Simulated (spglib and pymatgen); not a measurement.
Gd3S4 structure problem

```yaml
crystal:
  lattice:
    - [-4.20041, 4.20041, 4.20041]
    - [4.20041, -4.20041, 4.20041]
    - [4.20041, 4.20041, -4.20041]
  atoms:
    - { symbol: Gd, position: [0.87500, 0.25000, 0.12500] }
    - { symbol: Gd, position: [0.75000, 0.37500, 0.62500] }
    - { symbol: Gd, position: [0.62500, 0.75000, 0.37500] }
    - { symbol: Gd, position: [0.25000, 0.12500, 0.87500] }
    - { symbol: Gd, position: [0.12500, 0.87500, 0.25000] }
    - { symbol: Gd, position: [0.37500, 0.62500, 0.75000] }
    - { symbol: S, position: [0.50000, 0.00000, 0.64332] }
    - { symbol: S, position: [0.00000, 0.14332, 0.50000] }
    - { symbol: S, position: [0.85668, 0.85668, 0.85668] }
    - { symbol: S, position: [0.14332, 0.50000, 0.00000] }
    - { symbol: S, position: [0.00000, 0.64332, 0.50000] }
    - { symbol: S, position: [0.50000, 0.00000, 0.14332] }
    - { symbol: S, position: [0.64332, 0.50000, 0.00000] }
    - { symbol: S, position: [0.35668, 0.35668, 0.35668] }
```

Task: Compute the reciprocal basis b1, b2, b3 (a_i·b_j = 2π δ_ij).

Result: rows in 1/Å:
```
0.0000  0.7479  0.7479
0.7479  0.0000  0.7479
0.7479  0.7479  0.0000
```

Zone volume 0.8368 Å⁻³.

Task: How many irreducible k-points remain of a Γ-centred 4×4×4 mesh, with time reversal?

Result: 8 of 64.

Task: Which high-symmetry points and path would a band plot use?

Result: One answer among several that fit: the path of Hinuma et al. (seekpath, lattice type cI1): Γ–H, H–N, N–Γ, Γ–P, P–H, P–N.

```csv
point,k1,k2,k3
Γ,0.0000,0.0000,0.0000
H,0.5000,-0.5000,0.5000
N,0.0000,0.0000,0.5000
P,0.2500,0.2500,0.2500
```

The structure is the DFT-relaxed one (GGA, GGA+U or r2SCAN) of Materials Project entry mp-20036. Worked out with spglib and pymatgen to 0.01 Å.
